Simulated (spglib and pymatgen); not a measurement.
Space group C2/c (No. 15); a = 7.7447 Å, b = 9.4962 Å, c = 5.5390 Å, α = 90.00°, β = 133.70°, γ = 90.00°

```csv
atom,site,symmetry,x,y,z
Tm,4e,2,0.0000,0.1249,0.2500
Cu,4c,-1,0.2500,0.2500,0.0000
Cu,4b,-1,0.0000,0.5000,0.0000
O,8f,1,0.1550,0.3205,0.2017
O,8f,1,0.2054,0.0738,0.0963
```

Task: How many optical modes are there at Γ, of which symmetry, and which show in IR and Raman spectra?

Result: Point group 2/m, 14 atoms in the primitive cell, 42 modes. Γ = 7Ag + 8Bg + 13Au + 14Bu. Acoustic: Au + 2Bu. IR active: 12Au + 12Bu. Raman active: 7Ag + 8Bg. Silent: none. (Labels as in phonopy's character tables, standard setting.)

Task: Can this crystal be polar, piezoelectric or chiral, and how many independent tensor components has it?

Result: Point group: 2/m
Centre of inversion: yes
Chiral (Sohncke) group: no
Spontaneous polarisation: forbidden
Dielectric tensor: 4 independent; non-zero ε11, ε22, ε33, ε13
Piezoelectric tensor: all zero
Elastic tensor: 13 independent; non-zero C11, C12, C13, C15, C22, C23, C25, C33, C35, C44, C46, C55, C66

(Cartesian frame: b along y, a along x; Voigt indices.)

The structure is the DFT-relaxed one (GGA, GGA+U or r2SCAN) of Materials Project entry mp-754220. (spglib and pymatgen; tolerance 0.01 Å.)
